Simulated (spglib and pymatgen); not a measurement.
**C in P6/mmm**

Space group P6/mmm (No. 191); a = b = 2.468 Å, c = 19.998 Å, α = β = 90.00°, γ = 120.00°

| atom | site | symmetry | x | y | z |
|---|---|---|---|---|---|
| C | 2c | -6m2 | 0.3333 | 0.6667 | 0.0000 |

Problem. Describe the stacking of atomic layers parallel to (101) and the surface mesh of an ideal cut.

Solution. Surface mesh 2.468 Å × 20.150 Å, angle 93.5°, area 49.64 Å². The stacking repeats (up to a lateral shift) every 2.125 Å. Layers (atoms within 0.1 Å grouped), per mesh:

```
layer  height (Å)  atoms  gap to next (Å)
-----  ----------  -----  ---------------
1            0.00      C             0.71
2            0.71      C             1.42
```

Structure: Materials Project mp-1040425, relaxed with DFT. Analysis: spglib and pymatgen, 0.01 Å.
